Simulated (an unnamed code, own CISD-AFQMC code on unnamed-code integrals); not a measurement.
CS, SMILES `[C-]#[S+]` (lower singlet) (charge 0, multiplicity 1). This singlet lies 2.98 eV below the relaxed triplet at the level frozen-core full CI/6-31g // B3LYP-D3(BJ)/def2-TZVP (unnamed code).

Cartesian coordinates (Å):
SMILES: [C-]#[S+]
```xyz
2

C      0.7659     0.0000     0.0000
S     -0.7659     0.0000     0.0000
```
Charge 0, spin multiplicity 1.

Frozen-core energies in cc-pVDZ from the unnamed code at a geometry from B3LYP-D3(BJ)/def2-TZVP; the HF reference has <S^2> = 0.00 and the T1 diagnostic is 0.025.

| level | energy (Ha) |
|---|---|
| HF | -435.32974 |
| MP2 | -435.57278 |
| CCSD | -435.58992 |
| CCSD(T) | -435.60407 |

Estimate the energies of CCSDT, CCSDT(Q), phaseless AFQMC, CISD trial (own CISD-AFQMC code on the unnamed code integrals; ±0.40 mHa) and CCSDTQ, and give each level's difference from CCSDTQ.


| level | energy (Ha) | difference from CCSDTQ (mHa) |
|---|---|---|
| MP2 | -435.57278 | 32.96 |
| CCSD | -435.58992 | 15.83 |
| CCSD(T) | -435.60407 | 1.68 |
| CCSDT | -435.60481 | 0.94 |
| CCSDT(Q) | -435.60585 | -0.11 |
| phaseless AFQMC, CISD trial (own CISD-AFQMC code on the unnamed code integrals; ±0.40 mHa) | -435.60469 | 1.05 |
| CCSDTQ | -435.60575 | 0.00 |
